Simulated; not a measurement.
# Decaying states in the gap of K2NaCl3, part 2 of 3

Wanted: the complex bands of K2NaCl3 across its gap.

PBE DFT, plane waves, PAW files (the session's first sound run).

So far, gap on the k-mesh (eV): step 2 (the bulk crystal and its band edges) 4.83; step 3 (complex bands) 4.83; step 5 (band edges under strain, k-mesh 5×5×5, strain -0.04) 4.98.

## Step 6: Complex bands under strain, strain -0.04

This step: PBE DFT, plane waves, PAW files; complex bands by layer matching along the plane's normal.

The complex bands of the strained cell.

Input file input.yaml:

```yaml
crystal:
  lattice:
    - [4.405572, 0.0, 0.0]
    - [0.0, 4.405572, 0.0]
    - [2.202786, 2.202786, 8.80068576]
  atoms:
    - { symbol: K, position: [0.665744, 0.665744, 0.668512] }
    - { symbol: K, position: [0.334256, 0.334256, 0.331488] }
    - { symbol: Na, position: [0.0, 0.0, 0.0] }
    - { symbol: Cl, position: [0.15791, 0.15791, 0.68418] }
    - { symbol: Cl, position: [0.84209, 0.84209, 0.31582] }
    - { symbol: Cl, position: [0.5, 0.5, 0.0] }
kpoints:
  mp_grid: { grid: [5, 5, 5] }
scf:
  occupations: { method: fixed }
hamiltonian:
  xc: pbe
output:
  eigenvalues: true
  transmission:
    leads: [[0, 0]]
    kpoints: [[0.0, 0.0], [0.5, 0.0]]
    e_range: [-1.0, 5.98]
    de: 0.12
```

On the command line:

```
dft run input.yaml --threads 2 --pin off --max-ram 4096MiB --backend cpu --events-out ev --progress --plain --runs-dir out
```

Numbers of over 12 decimals in the logs are rounded to 6 here.

The program printed:

```text
[...]
Crystal: 6 atoms, lattice volume = 170.813 Å³
Basis set: ecut = 420 eV, 3365 PW (Γ)
Bands: 30, of which v1, the nominal top of the filled ones, is band 24 counted from 1 (23 counted from 0)
Symmetry: 16 space group operations
[...]
k-points: 18 of 125
[...]
SCF iter   1: F=—  HF=-7811.780777 eV  |F-HF|=—  |Δ(HF+E_count)|=         —  Δρ=3.97e-4  dr2=9.80e-4  ethr=1.77e-3  ⟨swp⟩=4.9  Hψ=2019  notcnv=0  defer=62
[...]
SCF iter   6: F=-7811.777936 eV  HF=-7811.777936 eV  |F-HF|=3.49e-9  |Δ(HF+E_count)|=   1.84e-7  Δρ=3.41e-6  dr2=1.26e-8  ethr=2.08e-10  ⟨swp⟩=10.9  Hψ=2544  notcnv=0
SCF 1 converged in 6 iterations: F = -7811.777936 eV  dr2 = 1.26e-8
[...]
transmission: 14 of 28 steps passed
transmission: 28 of 28 steps passed
SCF converged after 6 iterations
Free energy (F): -7811.777936 eV
[...]
Internal energy: -7811.777936 eV  (E = F + TS)
E sigma→0 (E₀):  -7811.777936 eV
Fermi energy:    0.897423 eV
[...]
--- Band table (eV; the first three rows and the last of 18) ---
  k-point 0: bands = [... 20 lower, 0.5801, 0.8949, 0.8949, 0.8974, 5.8751, 7.6321, 8.0918, 8.2487, ... 2 higher]
  k-point 1: bands = [... 20 lower, 0.6102, 0.7933, 0.8806, 0.8806, 6.0341, 7.5705, 7.6517, 8.3766, ... 2 higher]
  k-point 2: bands = [... 20 lower, 0.6516, 0.6516, 0.8528, 0.8528, 6.4274, 7.0733, 7.4965, 8.5791, ... 2 higher]
  k-point 17: bands = [... 20 lower, 0.3661, 0.5658, 0.6529, 0.7020, 7.7780, 8.0626, 8.4306, 9.2211, ... 2 higher]
--- Transmission ---
  basis      : 177 plane waves across, 14 finite elements along
  points     : 2, as listed
[...]
crystal 0  : K2Cl3Na1, at the sites [0, 0], period 8.8007 Å: whole cells are its period
[...]
channels       : 0.000000e0 a spin
[...]
slowest decay  : 0.3812 /Å at (0.0000, 0.0000)
```

Elapsed: 42 s, on 2 threads of Intel Xeon Platinum 8488C (Sapphire Rapids), shared host; peak memory 0.65 GiB.

This step gave:

- level to which the leads are filled: 2.489 eV from the Fermi level
- decay constant at the filling level, zone centre: 0.3812 Å⁻¹
- decay constant at the filling level, slowest listed point: 0.3812 Å⁻¹

K parallel (0, 0); values up to 1.5 1/Å, a degenerate pair printed once or twice; energies at which all values exceed this have no row. Table of Im kz of the slowest decaying states by energy, zero at the highest filled level on the SCF mesh:

| energy (eV) | decay 1 (Å⁻¹) | decay 2 (Å⁻¹) | decay 3 (Å⁻¹) | decay 4 (Å⁻¹) |
| --- | --- | --- | --- | --- |
| -1.00 | 0.124 | 0.144 | 0.815 | 1.48 |
| -0.64 | 0.0692 | 0.372 | 0.866 | 1.11 |
| -0.28 | 0.462 | 1.37 | 1.41 | 1.46 |
| -0.04 | 0.496 | 1.39 | 1.39 | 1.44 |
| 0.08 | 0.117 | 0.290 | 0.509 | 1.37 |
| 0.44 | 0.249 | 0.534 | 0.539 | 1.34 |
| 0.68 | 0.292 | 0.554 | 0.603 | 1.31 |
| 1.04 | 0.334 | 0.569 | 0.666 | 1.28 |
| 1.40 | 0.359 | 0.579 | 0.703 | 1.24 |
| 1.76 | 0.374 | 0.585 | 0.726 | 1.20 |
| 2.12 | 0.381 | 0.588 | 0.740 | 1.15 |
| 2.48 | 0.381 | 0.588 | 0.746 | 1.11 |
| 2.84 | 0.375 | 0.585 | 0.747 | 1.06 |
| 3.20 | 0.361 | 0.580 | 0.743 | 1.02 |
| 3.56 | 0.340 | 0.574 | 0.736 | 0.966 |
| 3.92 | 0.309 | 0.565 | 0.725 | 0.911 |
| 4.28 | 0.264 | 0.555 | 0.711 | 0.853 |
| 4.52 | 0.222 | 0.548 | 0.700 | 0.812 |
| 4.88 | 0.108 | 0.536 | 0.681 | 0.745 |
| 5.24 | 0.523 | 0.659 | 0.670 | 0.897 |
| 5.60 | 0.510 | 0.583 | 0.634 | 0.853 |
| 5.96 | 0.0281 | 0.476 | 0.496 | 0.605 |

K parallel (0.5, 0); values up to 1.5 1/Å, a degenerate pair printed once or twice; energies at which all values exceed this have no row. Table of Im kz of the slowest decaying states by energy, zero at the highest filled level on the SCF mesh:

| energy (eV) | decay 1 (Å⁻¹) | decay 2 (Å⁻¹) | decay 3 (Å⁻¹) | decay 4 (Å⁻¹) |
| --- | --- | --- | --- | --- |
| -1.00 | 0.859 | 0.933 | - | - |
| -0.76 | 0.278 | 0.709 | 0.827 | - |
| -0.40 | 0.224 | 0.634 | 0.744 | - |
| -0.16 | 0.136 | 0.670 | 0.816 | - |
| -0.04 | 0.257 | 0.708 | 0.833 | - |
| 0.08 | 0.316 | 0.786 | 0.845 | - |
| 0.44 | 0.416 | 0.862 | 0.879 | - |
| 0.68 | 0.460 | 0.864 | 0.909 | - |
| 0.92 | 0.495 | 0.862 | 0.929 | - |
| 1.28 | 0.536 | 0.851 | 0.946 | - |
| 1.52 | 0.560 | 0.841 | 0.953 | - |
| 1.76 | 0.581 | 0.827 | 0.956 | - |
| 2.12 | 0.610 | 0.803 | 0.956 | - |
| 2.36 | 0.627 | 0.784 | 0.954 | - |
| 2.60 | 0.644 | 0.763 | 0.950 | - |
| 2.84 | 0.659 | 0.740 | 0.945 | - |
| 3.20 | 0.677 | 0.706 | 0.935 | - |
| 3.44 | 0.685 | 0.686 | 0.926 | - |
| 3.68 | 0.667 | 0.688 | 0.917 | - |
| 4.04 | 0.642 | 0.685 | 0.901 | 1.46 |
| 4.28 | 0.626 | 0.679 | 0.889 | 1.43 |
| 4.52 | 0.611 | 0.670 | 0.876 | 1.40 |
| 4.88 | 0.587 | 0.652 | 0.855 | 1.35 |
| 5.12 | 0.571 | 0.638 | 0.840 | 1.32 |
| 5.36 | 0.553 | 0.622 | 0.824 | 1.28 |
| 5.72 | 0.523 | 0.593 | 0.798 | 1.23 |
| 5.96 | 0.500 | 0.572 | 0.779 | 1.19 |

At the listed wavevectors the last open channel is at -0.04 eV and the next at +5.00 eV on the grid. At +2.48 eV, the grid energy nearest the filling level (the middle of the gap on the SCF mesh), the slowest state at the listed wavevectors decays with κ = 0.381 Å⁻¹, its amplitude falling by e over 2.6 Å; the first such run, plane (001), gave 0.382 Å⁻¹.

## Step 7: Band edges under strain, k-mesh 5×5×5, strain -0.02

This step: PBE DFT, plane waves, PAW files.

The edges again under strain -0.02, with the ions at fixed fractions.

Changes to input.yaml since step 6:

```diff
@@ -4,3 +4,3 @@
     - [0.0, 4.405572, 0.0]
-    - [2.202786, 2.202786, 8.80068576]
+    - [2.202786, 2.202786, 8.98403338]
   atoms:
@@ -14,2 +14,3 @@
   mp_grid: { grid: [5, 5, 5] }
+  band_path: { path: [VBM, CBM], npoints: 30 }
 scf:
@@ -20,6 +21 @@
   eigenvalues: true
-  transmission:
-    leads: [[0, 0]]
-    kpoints: [[0.0, 0.0], [0.5, 0.0]]
-    e_range: [-1.0, 5.98]
-    de: 0.12
```

The program printed:

```text
[...]
Crystal: 6 atoms, lattice volume = 174.372 Å³
Basis set: ecut = 420 eV, 3407 PW (Γ)
Bands: 30, of which v1, the nominal top of the filled ones, is band 24 counted from 1 (23 counted from 0)
Symmetry: 16 space group operations
[...]
k-points: 18 of 125
[...]
SCF iter   1: F=—  HF=-7811.817297 eV  |F-HF|=—  |Δ(HF+E_count)|=         —  Δρ=4.06e-4  dr2=1.16e-3  ethr=1.77e-3  ⟨swp⟩=5.1  Hψ=2031  notcnv=0  defer=63
[...]
SCF iter   6: F=-7811.815145 eV  HF=-7811.815145 eV  |F-HF|=4.64e-9  |Δ(HF+E_count)|=   2.50e-7  Δρ=3.35e-6  dr2=1.42e-8  ethr=2.08e-10  ⟨swp⟩=11.8  Hψ=2577  notcnv=0
SCF 1 converged in 6 iterations: F = -7811.815145 eV  dr2 = 1.42e-8
[...]
SCF converged after 6 iterations
Free energy (F): -7811.815145 eV
[...]
Internal energy: -7811.815145 eV  (E = F + TS)
E sigma→0 (E₀):  -7811.815145 eV
Fermi energy:    0.760388 eV
[...]
--- Band table (eV; the first three rows and the last of 18) ---
  k-point 0: bands = [... 20 lower, 0.4637, 0.7498, 0.7604, 0.7604, 5.6648, 7.5116, 7.8451, 8.1108, ... 2 higher]
  k-point 1: bands = [... 20 lower, 0.4927, 0.6548, 0.7480, 0.7480, 5.8208, 7.4247, 7.4569, 8.2237, ... 2 higher]
  k-point 2: bands = [... 20 lower, 0.5307, 0.5307, 0.7243, 0.7243, 6.2084, 6.8552, 7.3899, 8.4013, ... 2 higher]
  k-point 17: bands = [... 20 lower, 0.2452, 0.4320, 0.5067, 0.5632, 7.6320, 7.8688, 8.2142, 9.0226, ... 2 higher]
```

Wall time 13 s (2 threads); peak memory 0.45 GiB.

This step gave:

* free energy: -7811.8151 eV
* Fermi energy: 0.7604 eV
* gap on the k-mesh: 4.904 eV
* gap on path: 4.904 eV, by band count; negative where bands overlap
* direct gap on path: 4.904 eV

Levels at VBM (eV): -0.94, -0.93, -0.35, -0.35, -0.30, -0.30, -0.01, 0.00, 0.00, 4.90, 6.75, 7.08, 7.35, 7.54.

The searched edges give 4.90 eV, as on the mesh.

## Step 8: Complex bands under strain, strain -0.02

This step: PBE DFT, plane waves, PAW files; complex bands by layer matching along the plane's normal.

The complex bands of the strained cell.

Changes to input.yaml since step 7:

```diff
@@ -14,3 +14,2 @@
   mp_grid: { grid: [5, 5, 5] }
-  band_path: { path: [VBM, CBM], npoints: 30 }
 scf:
@@ -21 +20,6 @@
   eigenvalues: true
+  transmission:
+    leads: [[0, 0]]
+    kpoints: [[0.0, 0.0], [0.5, 0.0]]
+    e_range: [-1.0, 5.9]
+    de: 0.12
```

The program printed:

```text
[...]
Crystal: 6 atoms, lattice volume = 174.372 Å³
Basis set: ecut = 420 eV, 3407 PW (Γ)
Bands: 30, of which v1, the nominal top of the filled ones, is band 24 counted from 1 (23 counted from 0)
Symmetry: 16 space group operations
[...]
k-points: 18 of 125
[...]
SCF iter   1: F=—  HF=-7811.817297 eV  |F-HF|=—  |Δ(HF+E_count)|=         —  Δρ=4.06e-4  dr2=1.16e-3  ethr=1.77e-3  ⟨swp⟩=5.1  Hψ=2031  notcnv=0  defer=63
[...]
SCF iter   6: F=-7811.815145 eV  HF=-7811.815145 eV  |F-HF|=4.64e-9  |Δ(HF+E_count)|=   2.50e-7  Δρ=3.35e-6  dr2=1.42e-8  ethr=2.08e-10  ⟨swp⟩=11.8  Hψ=2577  notcnv=0
SCF 1 converged in 6 iterations: F = -7811.815145 eV  dr2 = 1.42e-8
[...]
transmission: 12 of 24 steps passed
transmission: 24 of 24 steps passed
SCF converged after 6 iterations
Free energy (F): -7811.815145 eV
[...]
Internal energy: -7811.815145 eV  (E = F + TS)
E sigma→0 (E₀):  -7811.815145 eV
Fermi energy:    0.760388 eV
[...]
--- Band table (eV; the first three rows and the last of 18) ---
  k-point 0: bands = [... 20 lower, 0.4637, 0.7498, 0.7604, 0.7604, 5.6648, 7.5116, 7.8451, 8.1108, ... 2 higher]
  k-point 1: bands = [... 20 lower, 0.4927, 0.6548, 0.7480, 0.7480, 5.8208, 7.4247, 7.4569, 8.2237, ... 2 higher]
  k-point 2: bands = [... 20 lower, 0.5307, 0.5307, 0.7243, 0.7243, 6.2084, 6.8552, 7.3899, 8.4013, ... 2 higher]
  k-point 17: bands = [... 20 lower, 0.2452, 0.4320, 0.5067, 0.5632, 7.6320, 7.8688, 8.2142, 9.0226, ... 2 higher]
--- Transmission ---
  basis      : 177 plane waves across, 12 finite elements along
  points     : 2, as listed
[...]
crystal 0  : K2Cl3Na1, at the sites [0, 0], period 8.9840 Å: whole cells are its period
[...]
channels       : 0.000000e0 a spin
[...]
slowest decay  : 0.3810 /Å at (0.0000, 0.0000)
```

Run time: 27 s. Hardware: 2 threads; peak memory 0.67 GiB.

Numbers from this step:

```yaml
level_to_which_the_leads_are_filled: 2.452 eV from the Fermi level
decay_constant_at_the_filling_level_zone_centre: 0.3810 Å⁻¹
decay_constant_at_the_filling_level_slowest_listed_point: 0.381 Å⁻¹
```

K parallel (0, 0); values up to 1.5 1/Å, a degenerate pair printed once or twice; energies at which all values exceed this have no row. Table of Im kz of the slowest decaying states by energy, zero at the highest filled level on the SCF mesh:

| energy (eV) | decay 1 (Å⁻¹) | decay 2 (Å⁻¹) | decay 3 (Å⁻¹) | decay 4 (Å⁻¹) |
| --- | --- | --- | --- | --- |
| -1.00 | 0.196 | 0.849 | 1.48 | 1.48 |
| -0.76 | 0.340 | 0.854 | 1.28 | 1.46 |
| -0.40 | 0.0561 | 0.193 | 0.465 | 1.35 |
| -0.16 | 0.169 | 0.504 | 1.39 | 1.40 |
| -0.04 | 0.519 | 1.39 | 1.40 | 1.45 |
| 0.08 | 0.127 | 0.297 | 0.532 | 1.38 |
| 0.32 | 0.226 | 0.495 | 0.552 | 1.36 |
| 0.68 | 0.298 | 0.573 | 0.617 | 1.32 |
| 0.92 | 0.328 | 0.583 | 0.662 | 1.30 |
| 1.16 | 0.349 | 0.591 | 0.694 | 1.27 |
| 1.52 | 0.369 | 0.598 | 0.726 | 1.23 |
| 1.76 | 0.377 | 0.601 | 0.739 | 1.20 |
| 2.00 | 0.382 | 0.602 | 0.749 | 1.18 |
| 2.24 | 0.383 | 0.603 | 0.755 | 1.15 |
| 2.60 | 0.379 | 0.601 | 0.759 | 1.10 |
| 2.84 | 0.373 | 0.598 | 0.759 | 1.07 |
| 3.08 | 0.363 | 0.594 | 0.757 | 1.04 |
| 3.32 | 0.351 | 0.590 | 0.753 | 1.01 |
| 3.68 | 0.324 | 0.582 | 0.744 | 0.957 |
| 3.92 | 0.300 | 0.575 | 0.736 | 0.920 |
| 4.16 | 0.270 | 0.568 | 0.727 | 0.882 |
| 4.52 | 0.204 | 0.556 | 0.711 | 0.822 |
| 4.76 | 0.129 | 0.548 | 0.698 | 0.778 |
| 5.00 | 0.539 | 0.684 | 0.732 | 0.947 |
| 5.24 | 0.529 | 0.669 | 0.681 | 0.918 |
| 5.60 | 0.0112 | 0.515 | 0.596 | 0.644 |
| 5.84 | 0.0362 | 0.504 | 0.529 | 0.625 |

K parallel (0.5, 0); values up to 1.5 1/Å, a degenerate pair printed once or twice; energies at which all values exceed this have no row. Table of Im kz of the slowest decaying states by energy, zero at the highest filled level on the SCF mesh:

| energy (eV) | decay 1 (Å⁻¹) | decay 2 (Å⁻¹) | decay 3 (Å⁻¹) | decay 4 (Å⁻¹) |
| --- | --- | --- | --- | --- |
| -1.000 | 0.897 | 0.957 | - | - |
| -0.520 | 0.351 | 0.617 | 0.654 | - |
| -0.040 | 0.281 | 0.708 | 0.843 | - |
| 0.440 | 0.432 | 0.877 | 0.893 | - |
| 1.040 | 0.519 | 0.877 | 0.950 | - |
| 1.520 | 0.566 | 0.860 | 0.966 | - |
| 2.000 | 0.602 | 0.834 | 0.970 | - |
| 2.480 | 0.632 | 0.799 | 0.965 | - |
| 2.960 | 0.658 | 0.756 | 0.954 | - |
| 3.440 | 0.678 | 0.710 | 0.938 | - |
| 4.040 | 0.659 | 0.683 | 0.912 | 1.46 |
| 4.520 | 0.623 | 0.671 | 0.887 | 1.40 |
| 5.000 | 0.588 | 0.648 | 0.859 | 1.34 |
| 5.480 | 0.549 | 0.616 | 0.826 | 1.27 |

At the listed wavevectors the last open channel is at -0.04 eV and the next at +5.00 eV on the grid. At +2.48 eV, the grid energy nearest the filling level (the middle of the gap on the SCF mesh), the slowest state at the listed wavevectors decays with κ = 0.381 Å⁻¹, its amplitude falling by e over 2.6 Å; the first such run, plane (001), gave 0.382 Å⁻¹.

## Step 9: Band edges under strain, k-mesh 5×5×5, strain 0.02

This step: PBE DFT, plane waves, PAW files.

The edges again under strain +0.02, with the ions at fixed fractions.

Changes to input.yaml since step 8:

```diff
@@ -4,3 +4,3 @@
     - [0.0, 4.405572, 0.0]
-    - [2.202786, 2.202786, 8.98403338]
+    - [2.202786, 2.202786, 9.35072862]
   atoms:
@@ -14,2 +14,3 @@
   mp_grid: { grid: [5, 5, 5] }
+  band_path: { path: [VBM, CBM], npoints: 30 }
 scf:
@@ -20,6 +21 @@
   eigenvalues: true
-  transmission:
-    leads: [[0, 0]]
-    kpoints: [[0.0, 0.0], [0.5, 0.0]]
-    e_range: [-1.0, 5.9]
-    de: 0.12
```

The program printed:

```text
[...]
Crystal: 6 atoms, lattice volume = 181.489 Å³
Basis set: ecut = 420 eV, 3591 PW (Γ)
Bands: 30, of which v1, the nominal top of the filled ones, is band 24 counted from 1 (23 counted from 0)
Symmetry: 16 space group operations
[...]
k-points: 18 of 125
[...]
--- Band table (eV; the first three rows and the last of 18) ---
  k-point 0: bands = [... 20 lower, 0.2433, 0.4853, 0.5064, 0.5064, 5.2682, 7.2834, 7.3663, 7.8450, ... 2 higher]
  k-point 1: bands = [... 20 lower, 0.2698, 0.4058, 0.4972, 0.4972, 5.4164, 6.9790, 7.2403, 7.9322, ... 2 higher]
  k-point 2: bands = [... 20 lower, 0.3014, 0.3014, 0.4800, 0.4800, 5.7887, 6.4267, 7.1857, 8.0680, ... 2 higher]
  k-point 17: bands = [... 20 lower, 0.0224, 0.1793, 0.2310, 0.3182, 7.3613, 7.5014, 7.8198, 8.6522, ... 2 higher]
[key lines of the parts left out:]
SCF converged after 6 iterations
Free energy (F): -7811.820567 eV
Fermi energy:    0.506430 eV
```

It took 13 s on 2 threads; peak memory 0.47 GiB; 16 s of CPU time.

Levels at VBM (eV): -0.87, -0.86, -0.30, -0.30, -0.26, -0.26, -0.02, 0.00, 0.00, 4.76, 6.78, 6.86, 7.34, 7.38.

The searched edges give 4.76 eV, as on the mesh.

Between step 5 and this run (strain 0.02) the value for the gap on the k-mesh moves from 4.98 eV to 4.76 eV. That is -36 meV per 1 % of strain between these two points.

## Step 10: Complex bands under strain, strain 0.02

This step: PBE DFT, plane waves, PAW files; complex bands by layer matching along the plane's normal.

The complex bands of the strained cell.

Changes to input.yaml since step 9:

```diff
@@ -14,3 +14,2 @@
   mp_grid: { grid: [5, 5, 5] }
-  band_path: { path: [VBM, CBM], npoints: 30 }
 scf:
@@ -21 +20,6 @@
   eigenvalues: true
+  transmission:
+    leads: [[0, 0]]
+    kpoints: [[0.0, 0.0], [0.5, 0.0]]
+    e_range: [-1.0, 5.76]
+    de: 0.11
```

The program printed:

```text
[...]
Crystal: 6 atoms, lattice volume = 181.489 Å³
Basis set: ecut = 420 eV, 3591 PW (Γ)
Bands: 30, of which v1, the nominal top of the filled ones, is band 24 counted from 1 (23 counted from 0)
Symmetry: 16 space group operations
[...]
k-points: 18 of 125
[...]
k-point 17: bands = [... 20 lower, 0.0224, 0.1793, 0.2310, 0.3182, 7.3613, 7.5014, 7.8198, 8.6522, ... 2 higher]
--- Transmission ---
  basis      : 177 plane waves across, 12 finite elements along
  points     : 2, as listed
[...]
crystal 0  : K2Cl3Na1, at the sites [0, 0], period 9.3507 Å: whole cells are its period
[...]
channels       : 0.000000e0 a spin
[...]
slowest decay  : 0.3815 /Å at (0.0000, 0.0000)
[key lines of the parts left out:]
SCF converged after 6 iterations
Free energy (F): -7811.820567 eV
Fermi energy:    0.506430 eV
```

Run time: 28 s. Hardware: 2 threads; peak memory 0.72 GiB.

K parallel (0, 0); values up to 1.5 1/Å, a degenerate pair printed once or twice; energies at which all values exceed this have no row. Table of Im kz of the slowest decaying states by energy, zero at the highest filled level on the SCF mesh:

| energy (eV) | decay 1 (Å⁻¹) | decay 2 (Å⁻¹) | decay 3 (Å⁻¹) | decay 4 (Å⁻¹) |
| --- | --- | --- | --- | --- |
| -1.00 | 0.288 | 0.912 | 1.44 | 1.49 |
| -0.67 | 0.439 | 0.892 | 1.22 | 1.46 |
| -0.34 | 0.0503 | 0.099 | 0.524 | 1.39 |
| -0.01 | 0.0482 | 0.566 | 1.40 | 1.42 |
| 0.32 | 0.238 | 0.522 | 0.592 | 1.37 |
| 0.65 | 0.305 | 0.609 | 0.637 | 1.34 |
| 0.98 | 0.343 | 0.620 | 0.698 | 1.30 |
| 1.31 | 0.366 | 0.627 | 0.736 | 1.27 |
| 1.64 | 0.379 | 0.631 | 0.759 | 1.23 |
| 1.97 | 0.384 | 0.631 | 0.773 | 1.19 |
| 2.30 | 0.383 | 0.630 | 0.780 | 1.15 |
| 2.74 | 0.372 | 0.624 | 0.782 | 1.10 |
| 3.07 | 0.357 | 0.618 | 0.779 | 1.06 |
| 3.40 | 0.335 | 0.610 | 0.773 | 1.01 |
| 3.73 | 0.305 | 0.601 | 0.763 | 0.965 |
| 4.06 | 0.262 | 0.590 | 0.751 | 0.915 |
| 4.39 | 0.199 | 0.578 | 0.737 | 0.862 |
| 4.72 | 0.0695 | 0.565 | 0.719 | 0.804 |
| 5.05 | 0.551 | 0.700 | 0.741 | 0.980 |
| 5.38 | 0.536 | 0.671 | 0.678 | 0.942 |
| 5.71 | 0.0285 | 0.519 | 0.590 | 0.653 |

At the listed wavevectors the last open channel is at -0.01 eV and the next at +4.83 eV on the grid. At +2.41 eV, the grid energy nearest the filling level (the middle of the gap on the SCF mesh), the slowest state at the listed wavevectors decays with κ = 0.382 Å⁻¹, its amplitude falling by e over 2.6 Å; the first such run, plane (001), gave 0.382 Å⁻¹.

## Step 11: Band edges under strain, k-mesh 5×5×5, strain 0.04

This step: PBE DFT, plane waves, PAW files.

The edges again under strain +0.04, with the ions at fixed fractions.

Changes to input.yaml since step 10:

```diff
@@ -4,3 +4,3 @@
     - [0.0, 4.405572, 0.0]
-    - [2.202786, 2.202786, 9.35072862]
+    - [2.202786, 2.202786, 9.53407624]
   atoms:
@@ -14,2 +14,3 @@
   mp_grid: { grid: [5, 5, 5] }
+  band_path: { path: [VBM, CBM], npoints: 30 }
 scf:
@@ -20,6 +21 @@
   eigenvalues: true
-  transmission:
-    leads: [[0, 0]]
-    kpoints: [[0.0, 0.0], [0.5, 0.0]]
-    e_range: [-1.0, 5.76]
-    de: 0.11
```

The program printed:

```text
[...]
Crystal: 6 atoms, lattice volume = 185.048 Å³
Basis set: ecut = 420 eV, 3679 PW (Γ)
Bands: 30, of which v1, the nominal top of the filled ones, is band 24 counted from 1 (23 counted from 0)
Symmetry: 16 space group operations
[...]
k-points: 18 of 125
[...]
--- Band table (eV; the first three rows and the last of 18) ---
  k-point 0: bands = [... 20 lower, 0.1388, 0.3651, 0.3864, 0.3864, 5.0823, 7.1347, 7.1752, 7.6908, ... 2 higher]
  k-point 1: bands = [... 20 lower, 0.1639, 0.2921, 0.3785, 0.3785, 5.2259, 6.7613, 7.1370, 7.7932, ... 2 higher]
  k-point 2: bands = [... 20 lower, 0.1926, 0.1926, 0.3638, 0.3638, 5.5892, 6.2182, 7.0878, 7.9115, ... 2 higher]
  k-point 17: bands = [... 20 lower, -0.0799, 0.0603, 0.1009, 0.2087, 7.2357, 7.3272, 7.6404, 8.4793, ... 2 higher]
[key lines of the parts left out:]
SCF converged after 6 iterations
Free energy (F): -7811.799408 eV
Fermi energy:    0.386437 eV
```

Wall time 13 s (2 threads); peak memory 0.47 GiB.

The searched edges give 4.70 eV, as on the mesh.

Between step 5 and this run (strain 0.04) the value for the gap on the k-mesh moves from 4.98 eV to 4.70 eV. That is -35.2 meV per 1 % of strain between these two points.

## Step 12: Side by side

Times are for 2 threads of Intel Xeon Platinum 8488C (Sapphire Rapids), shared host. Results by setting:

| no. | strain | gap on the k-mesh (eV) | time | memory (GiB) |
| --- | --- | --- | --- | --- |
| 1 | -0.04 | 4.978 | 12 s | 0.46 |
| 2 | -0.02 | 4.904 | 13 s | 0.45 |
| 3 | 0.02 | 4.762 | 13 s | 0.47 |
| 4 | 0.04 | 4.696 | 13 s | 0.47 |

(Continued in part 3 of 3.)

[Logs are printed without paths, hosts, clocks, repeated set-up lines and the standing remarks that a program may print on its own settings, such as how far it seeks lower states.]

[Hosts, paths, dates, database ids (printed as entryN), source tags and the programs' standing remarks are cut or masked in the printed files.]
